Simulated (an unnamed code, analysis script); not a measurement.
# Calculated records

## Free-standing triangular Ni monolayer, spacing 2.48 Å: spin spirals and exchange

The cell holds 1 atom: 1 Ni. Cell: a = 2.480 Å, b = 2.480 Å, c = 14.000 Å, α = 90.0°, β = 90.0°, γ = 120.0°. An idealised lattice of chosen spacing, in vacuum. Vacuum lies along c.

```
method                            : PBE, PAW set soft_1; spin spirals by the generalised Bloch theorem, no spin–orbit coupling (and 2 further levels or steps)
program                           : the unnamed code and analysis script 1
settings of one run               : cutoff 420 eV, 24×24×1 k-mesh, Fermi-Dirac occupations, smearing width 0.05 eV, cone angle 20 °, directions locked on, wavevectors 10, starting moments 0.93 μB
notes                             : The program’s warnings: symmetry auto disabled. No spin model is given, since a fit of a few shells misses single points by over 4 % of their range. The cell was taken as built, with atoms unrelaxed. In doubt: the program’s search for lower states was switched off, so a lower magnetic state than those reached may exist.
highest frozen magnon on the path : 670 meV
lowest point of the path          : q = 0
highest point                     : 17.5 meV a magnetic atom
```

No spiral that was run lies below the ferromagnetic state at q = 0, and winding the moments costs up to 17.5 meV a magnetic atom. The moments change by at most 6 % from their size at q = 0, so they are nearly rigid.

Measured cost of this study's runs, whether or not they are used above (unnamed code, Ni, 1 atom, cutoff 420 eV), on shared hosts:

| run | level | k-mesh | hardware | runs | wall time |
| --- | --- | --- | --- | --- | --- |
| SCF | PBE, spin-polarised | 13×13×1 | 4 threads of Arm Neoverse V2 | 1 | 1.5 s |
| SCF, from a saved state | PBE, spin-polarised | 25×25×1 | 4 threads of Arm Neoverse V2 | 1 | 1.7 s |
| SCF, from a saved state | PBE, spin spiral | 24×24×1 | 1 thread of Arm Neoverse V2 | 10 | 3 to 9.7 min each |

Each time is that of one step. Some steps read the files of earlier runs, which need not all be listed here.

[Logs and program files are shortened in this print: banners, set-up blocks, solver, clock and traceback lines can be left out without a mark of their own.]

[Logs are printed without paths, hosts, clocks, repeated set-up lines and the standing remarks that a program may print on its own settings, such as how far it seeks lower states.]

[Hosts, paths, dates, database ids (printed as entryN), source tags and the programs' standing remarks are cut or masked in the printed files.]
